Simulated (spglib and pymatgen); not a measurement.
## NdInCo₂: one structure

```
CELL_PARAMETERS angstrom
      5.09760     0.00000     0.00000
      0.00000     4.07460     0.00000
      0.00000     0.00000     7.23244
ATOMIC_POSITIONS crystal
  Nd 0.25000 0.50000 0.71694
  Nd 0.75000 0.50000 0.28306
  In 0.25000 0.00000 0.34122
  In 0.75000 0.00000 0.65878
  Co 0.50000 0.00000 0.00000
  Co 0.00000 0.00000 0.00000
  Co 0.25000 0.50000 0.09132
  Co 0.75000 0.50000 0.90868
```

Problem. Determine the space group and list the independent atoms.

Solution. Orthorhombic, point group mmm, Pearson symbol oP8; the primitive cell holds 8 atoms. Sites, in one of the equivalent choices of origin:

Space group Pmma (No. 51); a = 5.0976 Å, b = 4.0746 Å, c = 7.2324 Å, α = β = γ = 90.00°

```tsv
atom	site	symmetry	x	y	z
Nd	2f	mm2	0.2500	0.5000	0.7169
In	2e	mm2	0.2500	0.0000	0.3412
Co	2a	.2/m.	0.0000	0.0000	0.0000
Co	2f	mm2	0.2500	0.5000	0.0913
```

Coordinates from mp-1078606 of the Materials Project (computed, not measured). (spglib and pymatgen; tolerance 0.01 Å.)
